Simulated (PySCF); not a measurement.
Homolysis of single bonds, series silaethenyl-X. Isolated molecules, 0 K electronic values unless said otherwise. One relaxed conformer stands for each flexible species; it need not be the lowest. Strings in code marks are SMILES.

Calculation: PBE-D3(BJ)/def2-TZVP // PBE0-D3(BJ)/def2-TZVP in PySCF. 

| species | dipole moment (D) |
|---|---|
| radical fragment (`[CH2]C`) | 0.35 |
| radical fragment (`[SiH](=C)[CH2]` (H–C–Si–C torsion 180°)) | – |
| radical fragment (`C[CH]C`) | 0.22 |
| whole molecule (`[SiH](F)=C`) | (withheld) |
| radical fragment (`[C]#N`) | 1.15 |
| radical fragment (`O=[CH]`) | 1.45 |
| radical fragment (`O=[C]C`) | 2.42 |
| whole molecule (`C=C[SiH]=C` (C–C–Si–C torsion 15°)) | – |

### Question
Fill in the missing entries.

### Answer

- whole molecule (`[SiH](F)=C`), dipole moment (D): 0.95
